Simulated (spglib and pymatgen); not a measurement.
Space group I4/mcm (No. 140); a = b = 7.6264 Å, c = 10.9020 Å, α = β = γ = 90.00°

```csv
atom,site,symmetry,x,y,z
Cs,4b,-42m,0.0000,0.5000,0.2500
Ca,4c,4/m..,0.0000,0.0000,0.0000
Cl,8h,m.2m,0.2759,0.2241,0.0000
Cl,4a,422,0.0000,0.0000,0.2500
```

### Question
How many optical modes are there at Γ, of which symmetry, and which show in IR and Raman spectra?

### Answer
Point group 4/mmm, 10 atoms in the primitive cell, 30 modes. Γ = A1g + 2A2g + B1g + 2B2g + 3Eg + A1u + 4A2u + B1u + 6Eu. Acoustic: A2u + Eu. IR active: 3A2u + 5Eu. Raman active: A1g + B1g + 2B2g + 3Eg. Silent: 2A2g + A1u + B1u. (Labels as in phonopy's character tables, standard setting.)

The structure is the DFT-relaxed one (GGA, GGA+U or r2SCAN) of Materials Project entry mp-1206863. By spglib and pymatgen, symprec 0.01 Å.
